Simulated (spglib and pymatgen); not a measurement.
Space group I4/mmm (No. 139); a = 5.6169 Å, b = 5.6169 Å, c = 11.3493 Å, α = 90.00°, β = 90.00°, γ = 90.00°

| atom | site | symmetry | x | y | z |
|---|---|---|---|---|---|
| La | 4e | 4mm | 0.0000 | 0.0000 | 0.2459 |
| La | 4c | mmm. | 0.0000 | 0.5000 | 0.0000 |
| H | 16m | ..m | 0.2587 | 0.2587 | 0.1268 |
| H | 2a | 4/mmm | 0.0000 | 0.0000 | 0.0000 |

Problem. Decompose the zone-centre vibrations into irreducible representations and say which are IR or Raman active.

Solution. Point group 4/mmm, 13 atoms in the primitive cell, 39 modes. Γ = 3A1g + A2g + B1g + 2B2g + 4Eg + A1u + 5A2u + 2B1u + 2B2u + 7Eu. Acoustic: A2u + Eu. IR active: 4A2u + 6Eu. Raman active: 3A1g + B1g + 2B2g + 4Eg. Silent: A2g + A1u + 2B1u + 2B2u. (Labels as in phonopy's character tables, standard setting.)

Structure: Materials Project mp-1103808, relaxed with DFT. (spglib and pymatgen; tolerance 0.01 Å.)
